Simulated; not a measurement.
Starting geometry of a relaxation: [silacyclobutane]+, multiplicity 4.

```xyz
12

C      0.7294     0.2646     0.7726
C      0.8110    -0.8198    -0.3001
Si    -0.9705    -0.4742    -0.8205
C     -0.5727     1.0199     0.3302
H      1.6070     0.9715     0.7911
H      0.6185    -0.1025     1.7769
H      1.5557    -0.6454    -1.0335
H      1.0622    -1.8294     0.0916
H     -1.9732    -1.4054    -0.3268
H     -1.2189    -0.1276    -2.2414
H     -0.3810     1.9053    -0.1991
H     -1.2675     1.2431     1.1590
```
Charge +1, spin multiplicity 4.

Task: Where does a relaxation with PBE0/def2-TZVP, unrestricted as run take it?

Result: After 25 energy evaluations the energy has fallen by 404.5 kJ/mol and it rearranges. Against the intended bonding: No longer counted as bonds: Si3–C4 (1.93 → 3.56 Å). The end point (C1): minimum.

Final geometry:
```xyz
12

C      0.4890     0.2774     0.8150
C      0.7748    -0.6333    -0.3066
Si    -0.9751    -1.4210    -1.3370
C     -0.1776     1.5510     0.4578
H      1.5143     0.4759     1.2282
H     -0.0017    -0.2537     1.6376
H      1.1205    -0.1853    -1.2460
H      1.1544    -1.6333    -0.0728
H     -1.5308    -2.1465    -0.1633
H     -1.5704    -0.1218    -1.7430
H      0.2824     2.2375    -0.2416
H     -1.0798     1.8532     0.9716
```

At this level the state lies 320.4 kJ/mol above the end found at multiplicity 2. At the end point <S²> = 3.76. Bonds are judged by distance (1.2 times the sum of covalent radii, 1.32 for bridging hydrogen, 1.5 where pieces are held stiffly; atoms across a flat four-ring of two O, N, S or halogen bridges, and doubly bridged s-block atoms, are not joined).
